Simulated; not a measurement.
# Stack of 2H-MoSSe under Hf2NOF MXene, upper layer turned by 180° in a perpendicular field, part 2 of 3

Aim: how the stack of 2H-MoSSe under Hf2NOF MXene, upper layer turned by 180° screens a field along its normal, and what the field does to its bands. A positive field points along +c.

Plane-wave DFT, PBE-D3(BJ), built-in PAW (the session's first sound run).

So far. Step 2 (Relaxing the slab): The lattice constant a goes from 3.234 to 3.203 Å.

## 3. Single point, field 0

A sawtooth potential applies the field, turning back in the middle of the vacuum. With the dipole correction the typed value is the field outside the slab. The induced dipole is small, so the SCF threshold is tight.

The cell differs from the one that the last finished run ended in (c 53.197 → 28.856 Å).

input.yaml reads:

```yaml
crystal:
  lattice:
    - [3.2029931055, 0.0, 0.0]
    - [-1.6014965527, 2.7738733975, 0.0]
    - [0.0, 0.0, 28.856346274]
  atoms:
    - { symbol: Se, position: [0.3333333333, 0.6666666667, 0.3118897976] }
    - { symbol: Mo, position: [0.0, 0.0, 0.3714271085] }
    - { symbol: S, position: [0.3333333333, 0.6666666667, 0.424567667] }
    - { symbol: F, position: [0.0, 0.0, 0.5185030423] }
    - { symbol: Hf, position: [0.6666666667, 0.3333333333, 0.5651954084] }
    - { symbol: "N", position: [0.3333333333, 0.6666666667, 0.6082292821] }
    - { symbol: Hf, position: [0.0, 0.0, 0.6533054868] }
    - { symbol: O, position: [0.6666666667, 0.3333333333, 0.6881102024] }
kpoints:
  mp_grid: { grid: [18, 18, 1] }
  band_path:
    path: [[0, 0, 0], [0.5, 0, 0], [0.33333333, 0.33333333, 0], [0, 0, 0]]
    npoints: 16
hamiltonian:
  xc: pbe
  dispersion: d3bj
scf:
  occupations: { method: fermi_dirac, width: 0.02585 }
  convergence: { dr2_threshold: 1.0e-10 }
efield:
  axis: 3
  dipole_correction: true
  ramp_position: 0.97
  ramp_width: 0.06
  amplitude: 0
output:
  dos: { projected: true, e_range: [-6, 5] }
  bader: true
  write_potential: true
  write_density: true
  volumetric_format: npy
  elf: true
```

Started as:

```sh
$ dft run input.yaml --threads 4 --pin off --max-ram 6144MiB --backend cpu --events-out ev --progress --plain --runs-dir out
```

Numbers of over 12 decimals in the logs are rounded to 6 here.

The program printed:

```text
[...]
Crystal: 8 atoms, lattice volume = 256.380 Å³
Basis set: ecut = 420 eV, 5101 PW (Γ)
Bands: 64, of which v1, the nominal top of the filled ones, is band 53 counted from 1 (52 counted from 0)
Symmetry: 6 space group operations
[...]
k-points: 37 of 324 (time reversal used)
[...]
SCF iter   1: F=—  HF=-44540.849692 eV  |F-HF|=—  |Δ(HF+E_count)|=         —  Δρ=5.46e-3  dr2=2.87e-1  ethr=1.77e-3  p=-0.073 e·Å  D=-5.17e-2 V/Å  ΔV_dip=1.49 eV  dr2_dipole=2.02e-4  V_vac-E_F(+/−)=5.05/3.56 eV  ⟨swp⟩=8.3  Hψ=9723  notcnv=0  defer=15
efield: sawtooth ramp at fractional position 0.9700 (set: `efield.ramp_position`, or a place that a band, a saddle search or an elastic batch's reference lends), width 0.0600; the density the first Hamiltonian is built on has a dipole p = -0.073 e·Å; the dipole correction subtracts the counter field D = -5.17e-2 V/Å, which shifts the + side's vacuum level by +1.49 eV against the − side's; the planar-averaged density in the ramp window peaks in size at 2.8e-5 e/Å³
[...]
SCF iter   2: F=—  HF=-44542.051637 eV  |F-HF|=—  |Δ(HF+E_count)|=    1.20e0  Δρ=2.39e-2  dr2=1.31e1  ethr=2.70e-4  p=0.047 e·Å  D=3.34e-2 V/Å  ΔV_dip=-0.96 eV  dr2_dipole=1.05e0  V_vac-E_F(+/−)=5.00/5.96 eV  ⟨swp⟩=5.3  Hψ=6318  notcnv=0  defer=93  recentre
[...]
SCF iter  15: F=-44540.824527 eV  HF=-44540.824527 eV  |F-HF|=2.18e-11  |Δ(HF+E_count)|=  3.86e-10  Δρ=1.17e-7  dr2=5.01e-11  ethr=1.00e-12  p=-0.067 e·Å  D=-4.76e-2 V/Å  ΔV_dip=1.37 eV  dr2_dipole=3.00e-12  V_vac-E_F(+/−)=4.96/3.58 eV  ⟨swp⟩=13.5  Hψ=10021  notcnv=0
SCF 1 converged in 15 iterations: F = -44540.824527 eV  dr2 = 5.01e-11
[...]
NSCF: frozen V_eff on 49 k-points
efield: sawtooth ramp at fractional position 0.9700 (kept from the solve that this one continues, or follows in the run), width 0.0600; the density the first Hamiltonian is built on has a dipole p = -0.067 e·Å; the dipole correction subtracts the counter field D = -4.76e-2 V/Å, which shifts the + side's vacuum level by +1.37 eV against the − side's; the planar-averaged density in the ramp window peaks in size at 8.5e-6 e/Å³
[...]
SCF converged after 15 iterations
Free energy (F): -44540.824527 eV
[...]
Internal energy: -44540.817957 eV  (E = F + TS)
E sigma→0 (E₀):  -44540.821242 eV
Entropy (-TS):   -0.006570 eV (-0.821 meV/atom)
Fermi energy:    5.009081 eV
Dipole field:    D = -0.047611 V/Å  (p = -0.067458 e·Å, saw-weighted, corrected)
Work function:   Φ+ = 4.9558 eV   Φ− = 3.5819 eV
Levels:          The Fermi level and band energies are counted from a zero that moves with the ramp; work functions are not
[...]
--- Band table (eV; the first three rows and the last of 37) ---
  k-point 0: bands = [... 49 lower, 2.2339, 2.2339, 3.1809, 5.3397, 5.3397, 5.3489, 6.1499, 6.2312, ... 7 higher]
  k-point 1: bands = [... 49 lower, 2.1694, 2.2548, 3.1759, 5.1312, 5.4051, 5.4694, 6.0979, 6.2633, ... 7 higher]
  k-point 2: bands = [... 49 lower, 2.0131, 2.2627, 3.1291, 4.8175, 5.5298, 5.6000, 5.8676, 5.9715, ... 7 higher]
  k-point 36: bands = [... 49 lower, 0.6759, 1.1091, 3.3355, 5.0574, 5.5055, 5.6815, 6.0610, 6.4894, ... 7 higher]
--- Bader charges: 8 sites ---
  site symbol  charge [e]  shift [e]
     0     Se     -0.4707     0.0005
     1     Mo      1.0967     0.0016
     2      S     -0.6415     0.0010
     3      F     -0.8103     0.0005
     4     Hf      1.8383     0.0025
     5      N     -1.9783     0.0031
     6     Hf      2.2577     0.0042
     7      O     -1.2918     0.0031
  estimated error of the sums over rays = 6.6e-4 e
```

It took 45 s on 4 threads of Arm Neoverse V2, shared host; peak memory 1.2 GiB.

Reading the cycles: dr2 is the Hartree energy of the density residual (eV), the measure of convergence; HF is the Harris–Foulkes estimate of the energy, which meets the free energy F at convergence.

Numbers from this step:

- energy at zero smearing: -44540.8212 eV
- work function, upper face: 4.956 eV
- work function, lower face: 3.582 eV
- dipole along the normal: -0.06746 e·Å
- step between the vacuum levels: 1.374 eV

Running mean over a fixed 2.7 Å (it still follows the layers) of the planar mean; the ramp of the sawtooth is left out. Table of electron's electrostatic potential energy less the Fermi level by z:

z (Å), electron's electrostatic potential energy less the Fermi level (eV) and a bar from the least value:
```
        4        3.6 ############################
        5        3.6 ############################
        6        3.5 ###########################
        7        2.5 ##########################
        8       -1.1 ###################
        9       -5.6 ###########
       10      -11.2 #
       11      -12.0 
       12       -8.8 ######
       13       -2.5 #################
       14       -1.2 ###################
       15       -5.6 ###########
       16      -10.6 ##
       17      -11.6 #
       18      -11.7 #
       19      -10.6 ##
       20       -5.4 ############
       21        1.5 ########################
       22        4.8 ##############################
       23        5.0 ##############################
       24        5.0 ##############################
       25        5.0 ##############################
```

The density of states has structure finer than the step of the table below, so its rows give means over 0.25 eV, whole bins alone (the curve runs from -6 to 1.99 eV). Peaks (eV: height): -5.860: 16.8, -5.500: 9.02, -5.390: 7.69, -4.590: 14.4, -4.320: 14.3, -4.070: 12.8, 0.590: 7.56.

Table of density of states by energy, zero at the Fermi level; means over each step:

energy (eV), density of states (states/eV a cell) and a bar from the least value:
```
    -5.75        6.7 #######################
    -5.50        7.1 #########################
    -5.25        4.6 ###############
    -5.00        3.1 #########
    -4.75        6.5 ######################
    -4.50        8.5 ##############################
    -4.25        8.1 ############################
    -4.00        4.6 ###############
    -3.75        2.4 ######
    -3.50        3.0 ########
    -3.25        3.5 ##########
    -3.00        2.8 ########
    -2.75        2.4 ######
    -2.50        1.3 ##
    -2.25        3.5 ##########
    -2.00        2.6 #######
    -1.75        1.1 #
    -1.50        1.2 #
    -1.25        1.1 #
    -1.00        1.2 #
    -0.75        1.2 #
    -0.50        1.5 ##
    -0.25        0.9 
     0.00        2.0 #####
     0.25        5.2 #################
     0.50        5.4 ##################
     0.75        4.9 ################
     1.00        5.5 ##################
     1.25        4.4 ##############
     1.50        3.8 ############
     1.75        3.8 ############
```

Projected DOS per atom over height of the atomic layer and energy from the Fermi level. Layers: Se Mo S F Hf N Hf O from below.

Ten even steps from '0' (0.00 states/eV) to '9' (3.65 states/eV), each cell a mean:
```
11102010
13101000
16202000
16102000
27102000
01001000
00001000
00002000
00001000
00001000
02000000
15200000
12100000
32100000
32200000
31200000
12100103
12101319
23400116
11100101
33400112
00001634
```
Columns: height of the atomic layer (Å) from 9 to 19.9 (not evenly spaced); rows upwards: energy from the Fermi level (eV) from -5.96 to 1.96.

Electronic bands along the path, in eV, zero at the Fermi level:

| point | band 50 | band 51 | band 52 | band 53 | band 54 | band 55 | band 56 | band 57 |
| --- | --- | --- | --- | --- | --- | --- | --- | --- |
| Γ | -2.78 | -2.78 | -1.83 | 0.33 | 0.33 | 0.34 | 1.14 | 1.22 |
| halfway | -3.17 | -3.00 | -2.41 | -1.09 | 0.21 | 0.73 | 0.84 | 1.22 |
| M | -3.68 | -2.35 | -2.32 | -1.70 | 0.56 | 0.93 | 1.78 | 2.07 |
| halfway | -3.98 | -3.67 | -1.91 | -0.99 | 0.43 | 1.23 | 1.62 | 1.82 |
| K | -4.33 | -3.90 | -1.67 | 0.05 | 0.50 | 0.67 | 1.05 | 1.48 |
| halfway | -3.43 | -2.87 | -2.29 | -0.44 | -0.20 | 0.01 | 0.71 | 0.98 |
| Γ | -2.78 | -2.78 | -1.83 | 0.33 | 0.33 | 0.34 | 1.14 | 1.22 |

Electrostatic potential energy in the ca plane at fractional y = 0.667, with atoms of Se and S and N within 0.2 Å of it. With pseudopotentials it is smooth inside the atoms' cores, unlike the true potential.

Ten even steps from '0' (-33 eV) to '9' (10 eV), each cell a mean:
```
88875457889999999875446787545689999999999999
88875457899999999875446787544689999999999999
66777667777899999876667887766789999999999999
44478887412589999887777546777889999999999999
66458885000279999988885002788899999999999999
66458885010179999988885001788899999999999999
44468886301489999988787425778899999999999999
66777677767899999887667887766789999999999999
```
Columns run along c (16.0 Å, from fractional 0.31 to 0.86 of the cell; values clipped at the 3rd and 97th percentile), rows up along a (3.2 Å). Atoms in or near the plane, at fractional coordinates: Se at (0.31, 0.33), S at (0.42, 0.33), N at (0.61, 0.33).

ELF in the ca plane at fractional y = 0.667, with atoms of Se and S and N within 0.2 Å of it. It is the smooth field of the valence electrons, not physical close to the nuclei.

Values, 5 rows by 16 columns, each cell a mean:
```
0.12 0.30 0.20 0.29 0.24 0.14 0.09 0.42 0.21 0.22 0.17 0.24 0.47 0.30 0.02 0.00
0.45 0.60 0.36 0.24 0.56 0.50 0.08 0.26 0.15 0.28 0.34 0.15 0.36 0.20 0.01 0.00
0.84 0.59 0.56 0.35 0.61 0.85 0.26 0.05 0.19 0.62 0.68 0.24 0.09 0.03 0.00 0.00
0.87 0.43 0.55 0.38 0.42 0.82 0.32 0.04 0.26 0.65 0.60 0.32 0.05 0.01 0.00 0.00
0.68 0.72 0.48 0.27 0.73 0.73 0.12 0.16 0.13 0.40 0.53 0.14 0.24 0.11 0.01 0.00
```
Columns run along c (16.0 Å, from fractional 0.26 to 0.82 of the cell), rows up along a (3.2 Å). Atoms in or near the plane, at fractional coordinates: Se at (0.31, 0.33), S at (0.42, 0.33), N at (0.61, 0.33).

Valence density in the ca plane at fractional y = 0.667, with atoms of Se and S and N within 0.2 Å of it. It is the smooth field of the valence electrons, not physical close to the nuclei.

Ten steps, logarithmic in the rise over the least value, from '0' (0 e/Å³) to '9' (26 e/Å³), each cell a mean:
```
00011112222111000001111232111123322100000000
00011112222111000001111232111123322100000000
00122211221222110000111122122112211100000000
01345421112333320000000112343211100000000000
12589631112332321000000012455421000000000000
12599732112322331000000012455421000000000000
01356421112333321000000112344311000000000000
00122221222222110000011111222112111000000000
```
Columns run along c (16.0 Å, from fractional 0.26 to 0.82 of the cell), rows up along a (3.2 Å). Atoms in or near the plane, at fractional coordinates: Se at (0.31, 0.33), S at (0.42, 0.33), N at (0.61, 0.33).

The work function of the upper face is 4.96 eV.

## 4. Single point, field 0.1 V/Å

Edit input.yaml of step 3 so:

```diff
@@ -30,6 +30,4 @@
   ramp_width: 0.06
-  amplitude: 0
+  amplitude: 0.1
 output:
-  dos: { projected: true, e_range: [-6, 5] }
-  bader: true
   write_potential: true
@@ -37,2 +35 @@
   volumetric_format: npy
-  elf: true
```

The program printed:

```text
[...]
Crystal: 8 atoms, lattice volume = 256.380 Å³
Basis set: ecut = 420 eV, 5101 PW (Γ)
Bands: 64, of which v1, the nominal top of the filled ones, is band 53 counted from 1 (52 counted from 0)
Symmetry: 6 space group operations
[...]
k-points: 37 of 324 (time reversal used)
[...]
k-point 0: bands = [... 49 lower, 2.2113, 2.2113, 3.1571, 5.3196, 5.3196, 5.3289, 6.1322, 6.2094, ... 7 higher]
  k-point 1: bands = [... 49 lower, 2.1467, 2.2301, 3.1524, 5.1112, 5.3849, 5.4495, 6.0770, 6.2405, ... 7 higher]
  k-point 2: bands = [... 49 lower, 1.9902, 2.2347, 3.1064, 4.7978, 5.5099, 5.5797, 5.8400, 5.9487, ... 7 higher]
  k-point 36: bands = [... 49 lower, 0.6760, 1.0827, 3.3129, 5.0353, 5.4848, 5.6610, 6.0357, 6.4691, ... 7 higher]
[key lines of the parts left out:]
SCF converged after 21 iterations
Free energy (F): -44540.820858 eV
Fermi energy:    4.986944 eV
Dipole field:    D = -0.004172 V/Å  (p = -0.005912 e·Å, saw-weighted, corrected)
```

Run time: 37 s. Hardware: 4 threads; peak memory 1.2 GiB; 2.4 min of CPU time.

The dipole is -0.00591 e·Å, 0.0615 e·Å from its value without field.

## 5. Single point, field -0.1 V/Å

Edit input.yaml of step 4 so:

```diff
@@ -30,3 +30,3 @@
   ramp_width: 0.06
-  amplitude: 0.1
+  amplitude: -0.1
 output:
```

The program printed:

```text
[...]
Crystal: 8 atoms, lattice volume = 256.380 Å³
Basis set: ecut = 420 eV, 5101 PW (Γ)
Bands: 64, of which v1, the nominal top of the filled ones, is band 53 counted from 1 (52 counted from 0)
Symmetry: 6 space group operations
[...]
k-points: 37 of 324 (time reversal used)
[...]
k-point 0: bands = [... 49 lower, 2.2564, 2.2564, 3.2044, 5.3588, 5.3588, 5.3678, 6.1663, 6.2527, ... 7 higher]
  k-point 1: bands = [... 49 lower, 2.1919, 2.2793, 3.1990, 5.1502, 5.4242, 5.4882, 6.1182, 6.2851, ... 7 higher]
  k-point 2: bands = [... 49 lower, 2.0359, 2.2904, 3.1516, 4.8363, 5.5487, 5.6193, 5.8945, 5.9940, ... 7 higher]
  k-point 36: bands = [... 49 lower, 0.6748, 1.1353, 3.3579, 5.0793, 5.5252, 5.7009, 6.0860, 6.5086, ... 7 higher]
[key lines of the parts left out:]
SCF converged after 23 iterations
Free energy (F): -44540.834346 eV
Fermi energy:    5.030144 eV
Dipole field:    D = -0.090985 V/Å  (p = -0.128912 e·Å, saw-weighted, corrected)
```

Run time: 38 s. Hardware: 4 threads; peak memory 1.2 GiB.

The dipole is -0.129 e·Å, -0.0615 e·Å from its value without field.

## 6. Atoms held, field 0.5 V/Å

Edit input.yaml of step 5 so:

```diff
@@ -30,3 +30,3 @@
   ramp_width: 0.06
-  amplitude: -0.1
+  amplitude: 0.5
 output:
```

The program printed:

```text
[...]
Crystal: 8 atoms, lattice volume = 256.380 Å³
Basis set: ecut = 420 eV, 5101 PW (Γ)
Bands: 64, of which v1, the nominal top of the filled ones, is band 53 counted from 1 (52 counted from 0)
Symmetry: 6 space group operations
[...]
k-points: 37 of 324 (time reversal used)
[...]
k-point 0: bands = [... 49 lower, 2.1162, 2.1162, 3.0569, 5.2295, 5.2295, 5.2391, 6.0506, 6.1176, ... 7 higher]
  k-point 1: bands = [... 49 lower, 2.0513, 2.1272, 3.0537, 5.0213, 5.2945, 5.3600, 5.9872, 6.1361, ... 7 higher]
  k-point 2: bands = [... 49 lower, 1.8940, 2.1187, 3.0107, 4.7090, 5.4205, 5.4887, 5.7186, 5.8533, ... 7 higher]
  k-point 36: bands = [... 49 lower, 0.6667, 0.9732, 3.2180, 4.9424, 5.3923, 5.5691, 5.9295, 6.3787, ... 7 higher]
[key lines of the parts left out:]
SCF converged after 25 iterations
Free energy (F): -44540.867857 eV
Fermi energy:    4.888334 eV
Dipole field:    D = 0.170224 V/Å  (p = 0.241181 e·Å, saw-weighted, corrected)
```

Elapsed: 43 s, on 4 threads; peak memory 1.2 GiB; 2.8 min of CPU time.

The dipole is 0.241 e·Å, 0.309 e·Å from its value without field.

## 7. Atoms held, field -0.3 V/Å

Edit input.yaml of step 6 so:

```diff
@@ -30,4 +30,6 @@
   ramp_width: 0.06
-  amplitude: 0.5
+  amplitude: -0.3
 output:
+  dos: { projected: true, e_range: [-6, 5] }
+  bader: true
   write_potential: true
@@ -35 +37,2 @@
   volumetric_format: npy
+  elf: true
```

The program printed:

```text
[...]
Crystal: 8 atoms, lattice volume = 256.380 Å³
Basis set: ecut = 420 eV, 5101 PW (Γ)
Bands: 64, of which v1, the nominal top of the filled ones, is band 53 counted from 1 (52 counted from 0)
Symmetry: 6 space group operations
[...]
k-points: 37 of 324 (time reversal used)
[...]
--- Bader charges: 8 sites ---
  site symbol  charge [e]  shift [e]
     0     Se     -0.4563     0.0005
     1     Mo      1.0972     0.0016
     2      S     -0.6417     0.0010
     3      F     -0.8102     0.0005
     4     Hf      1.8381     0.0025
     5      N     -1.9792     0.0031
     6     Hf      2.2523     0.0042
     7      O     -1.3001     0.0031
  estimated error of the sums over rays = 6.5e-4 e
[key lines of the parts left out:]
SCF converged after 26 iterations
Free energy (F): -44540.872395 eV
Fermi energy:    5.068468 eV
Dipole field:    D = -0.177516 V/Å  (p = -0.251512 e·Å, saw-weighted, corrected)
```

Run time: 53 s. Hardware: 4 threads; peak memory 1.2 GiB; 3.5 min of CPU time.

The dipole is -0.252 e·Å, -0.184 e·Å from its value without field.

## 8. Response, atoms held

This step: plane-wave DFT, PBE-D3(BJ), built-in PAW; response to a field along the normal, atoms held.

The dipoles give the slope, and the difference of two potentials shows where the field is screened.

Numbers from this step:

| Item | Value |
| --- | --- |
| equivalent conductor thickness p/(ε₀AE) | 12.53 Å |
| distance between the outer atoms | 10.86 Å |

Table of dipole of the cell by applied field:

| applied field (V/Å) | dipole of the cell (e·Å) |
| --- | --- |
| -0.300 | -0.252 |
| -0.100 | -0.129 |
| 0.000 | -0.0675 |
| 0.100 | -0.00591 |
| 0.500 | 0.241 |

Local field over the applied field, running mean. From the potentials at -0.1 and 0.1 V/Å; running mean over 2.5 Å. Table of local field over applied field by z:

| z (Å) | local field over applied field |
| --- | --- |
| 4.5 | 0.998 |
| 5.0 | 0.994 |
| 5.5 | 0.984 |
| 6.0 | 0.957 |
| 6.5 | 0.893 |
| 7.0 | 0.771 |
| 7.5 | 0.605 |
| 8.0 | 0.424 |
| 8.5 | 0.249 |
| 9.0 | 0.117 |
| 9.5 | 0.0503 |
| 10.0 | 0.0208 |
| 10.5 | 0.0120 |
| 11.0 | 0.0146 |
| 11.5 | 0.0120 |
| 12.0 | 0.00166 |
| 12.5 | 8.5e-4 |
| 13.0 | -0.00154 |
| 13.5 | -0.00372 |
| 14.0 | -0.00627 |
| 14.5 | -0.00879 |
| 15.0 | -0.00829 |
| 15.5 | -0.00517 |
| 16.0 | -0.00411 |
| 16.5 | -6.6e-4 |
| 17.0 | 0.00975 |
| 17.5 | 0.0246 |
| 18.0 | 0.0404 |
| 18.5 | 0.0699 |
| 19.0 | 0.128 |
| 19.5 | 0.227 |
| 20.0 | 0.373 |
| 20.5 | 0.542 |
| 21.0 | 0.709 |
| 21.5 | 0.849 |
| 22.0 | 0.940 |
| 22.5 | 0.981 |
| 23.0 | 0.994 |
| 23.5 | 0.998 |
| 24.0 | 1.000 |
| 24.5 | 1.000 |

The induced electron density oscillates, so the rows of the table below give means over windows of 1 Å about each position, cut where the curve ends. Its maxima inside the range that stand out by 2 % of the span (Å: e/Å³ per V/Å): 7.9: 0.00367, 10.7: 0.00119, 13.4: 8.2e-5, 16.9: 2.2e-4, 18.6: -5.5e-5, 19.9: -0.00154. Its minima: 10.1: -0.00102, 11.3: -3.0e-4, 16.0: -1.6e-4, 18.0: -5.2e-4, 19.6: -0.00198, 20.5: -0.00358.

Electrons, planar mean, per unit field. Induced electron density against z; means over each step:

| z (Å) | induced electron density (e/Å³ per V/Å) |
| --- | --- |
| 5 | 3.0e-5 |
| 6 | 2.4e-4 |
| 7 | 0.00146 |
| 8 | 0.00302 |
| 9 | 8.6e-4 |
| 10 | -4.4e-4 |
| 11 | 3.3e-4 |
| 12 | 1.8e-5 |
| 13 | 3.1e-5 |
| 14 | 2.8e-5 |
| 15 | 1.3e-5 |
| 16 | -1.1e-4 |
| 17 | 1.8e-5 |
| 18 | -3.8e-4 |
| 19 | -3.3e-4 |
| 20 | -0.00222 |
| 21 | -0.00221 |
| 22 | -3.2e-4 |
| 23 | -2.8e-5 |
| 24 | -2.1e-6 |

By hand: between -0.1 and 0.1 V/Å the dipole changes by 0.1230 e·Å, a slope of 0.6150 e·Å²/V. A perfect conductor of thickness t has p = ε₀AEt, so t = 180.95 × 0.6150 / 8.885 = 12.53 Å (e/ε₀ = 180.95 V·Å, A in Å²).

The induced dipole is that of a conductor 12.53 Å thick.

(Continued in part 3 of 3.)

[Logs are printed without paths, hosts, clocks, repeated set-up lines and the standing remarks that a program may print on its own settings, such as how far it seeks lower states.]

[Hosts, paths, dates, database ids (printed as entryN), source tags and the programs' standing remarks are cut or masked in the printed files.]

[Maps of the electrostatic potential energy from the program leave out the sawtooth potential of an applied field or a dipole correction, so their vacuum need not be flat; planar profiles and work functions include it.]

[The density of states shown here was stored with 400 of the rows of the run's finer table, so its peaks can read low, often by over a quarter, or be missed, and its means over a window can be off by a tenth or more.]
